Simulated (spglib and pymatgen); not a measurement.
CaLu2O4: orthorhombic, a = 9.7823 Å, b = 3.2941 Å, c = 11.5772 Å, α = 90.00°, β = 90.00°, γ = 90.00°.

Task: Compute d for (-1 3 3) and (3 3 -1) and their interplanar angle.

Result: d(-1 3 3) = 1.050 Å, d(3 3 -1) = 1.036 Å, angle between normals 32.4°; both lie in the zone [-3 2 -3].

Task: Compute d for (113) and (110) and their interplanar angle.

Result: d(113) = 2.427 Å, d(110) = 3.122 Å, angle between normals 39.0°; both lie in the zone [-1 1 0].

Task: Give the spacings of the planes (130) and (110) and the angle between them.

Result: d(130) = 1.091 Å, d(110) = 3.122 Å, angle between normals 12.2°; both lie in the zone [0 0 -1].

Coordinates from mp-504539 of the Materials Project (computed, not measured). (spglib and pymatgen; tolerance 0.01 Å.)
